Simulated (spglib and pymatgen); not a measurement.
Total pair distribution g(r) of the ideal crystal, all pairs weighted alike, broadened by a Gaussian of σ = 0.08 Å:

(r (Å), g(r)): (1.7, 0.00); (1.8, 0.07); (1.9, 0.89); (2.0, 2.74); (2.1, 2.16); (2.2, 0.55); (2.3, 0.38); (2.4, 0.28); (2.5, 0.36); (2.6, 1.66); (2.7, 2.73); (2.8, 2.08); (2.9, 1.36); (3.0, 1.23); (3.1, 0.73); (3.2, 0.43); (3.3, 0.14); (3.4, 0.01); (3.5, 0.02); (3.6, 0.33); (3.7, 1.56); (3.8, 2.27); (3.9, 1.49); (4.0, 0.85); (4.1, 0.62); (4.2, 1.20); (4.3, 1.58); (4.4, 1.13); (4.5, 1.56); (4.6, 2.11); (4.7, 1.10); (4.8, 0.38); (4.9, 0.50); (5.0, 0.30); (5.1, 0.07); (5.2, 0.27); (5.3, 1.10); (5.4, 1.97); (5.5, 1.77); (5.6, 0.95); (5.7, 0.88); (5.8, 0.72); (5.9, 0.47); (6.0, 0.47)

Question: Which structure gives this pair distribution?
(A) Sb3RhPb4O13, R3m, hexagonal axes (No. 160), a = b = 7.5776 Å, c = 18.2149 Å, α = β = 90.00°, γ = 120.00°
(B) YSb(PbO3)2, C2/c (No. 15), a = 10.3522 Å, b = 5.9369 Å, c = 10.3116 Å, α = γ = 90.00°, β = 108.85°
(C) TmSb(PbO3)2, C2/c (No. 15), a = 10.2033 Å, b = 5.8502 Å, c = 10.2198 Å, α = γ = 90.00°, β = 108.49°

Answer: A, Sb3RhPb4O13, R3m, hexagonal axes (No. 160), a = b = 7.5776 Å, c = 18.2149 Å, α = β = 90.00°, γ = 120.00°

Other candidates: YSb(PbO3)2, DFT-relaxed, Materials Project mp-1105409; TmSb(PbO3)2, DFT-relaxed, Materials Project mp-865526.

The structure is the DFT-relaxed one (GGA, GGA+U or r2SCAN) of Materials Project entry mp-1219543. Worked out with spglib and pymatgen to 0.01 Å.
